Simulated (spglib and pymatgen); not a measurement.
ScPd3 in Pm-3m

Space group Pm-3m (No. 221); a = 3.980 Å, b = 3.980 Å, c = 3.980 Å, α = 90.00°, β = 90.00°, γ = 90.00°

```tsv
atom	site	symmetry	x	y	z
Sc	1a	m-3m	0.0000	0.0000	0.0000
Pd	3c	4/mm.m	0.0000	0.5000	0.5000
```

### Question
Expand the sites to the full conventional cell.

### Answer
4 atoms, in fractional coordinates:

```tsv
atom	x	y	z
Sc	0.0000	0.0000	0.0000
Pd	0.0000	0.5000	0.5000
Pd	0.5000	0.0000	0.5000
Pd	0.5000	0.5000	0.0000
```

Structure: Materials Project mp-2677, relaxed with DFT. Worked out with spglib and pymatgen to 0.01 Å.
